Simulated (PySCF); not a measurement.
Gas-phase reaction: W2O6 → 2 WO3

Computed with PySCF and rigid-rotor harmonic-oscillator thermochemistry at 1 bar. † marks an energy on the PBE0/def2-TZVP geometry and frequencies. All species are closed-shell singlets. B3LYP is the form with VWN-RPA correlation. W: scalar-relativistic def2 core potential, no spin-orbit coupling. W2O6: computed as isolated molecules; such fragments, hydroxides, amides, oligomers or adducts are transient or little studied in the gas. The harmonic model lacks anharmonicity and excited electronic states, which grow with temperature; levels with a mode under 35 cm⁻¹ are left out. Soft modes under 120 cm⁻¹ make the harmonic entropy rough for W2O6.

ΔH° and ΔS° at 298 K: B3LYP/def2-TZVP† 493 kJ, 180 J/K; BLYP/def2-TZVP† 444 kJ, 180 J/K; HF/def2-TZVP† 606 kJ, 180 J/K; r2SCAN/def2-TZVP† 521 kJ, 180 J/K; ωB97X-V/def2-TZVP† 559 kJ, 180 J/K.

**Question.** With the heat capacities included, give log10 K (1 bar) at 500, 1000, 1200, 1400, 1600 K from B3LYP/def2-TZVP†, BLYP/def2-TZVP†, HF/def2-TZVP†, r2SCAN/def2-TZVP†, ωB97X-V/def2-TZVP†.

**Answer.** 
| T (K) | B3LYP/def2-TZVP† | BLYP/def2-TZVP† | HF/def2-TZVP† | r2SCAN/def2-TZVP† | ωB97X-V/def2-TZVP† |
|---|---|---|---|---|---|
| 500 | -42.2 | -37.0 | -53.9 | -45.1 | -49.0 |
| 1000 | -16.7 | -14.2 | -22.6 | -18.2 | -20.2 |
| 1200 | -12.5 | -10.4 | -17.5 | -13.8 | -15.4 |
| 1400 | -9.6 | -7.7 | -13.8 | -10.6 | -12.0 |
| 1600 | -7.4 | -5.8 | -11.1 | -8.3 | -9.5 |
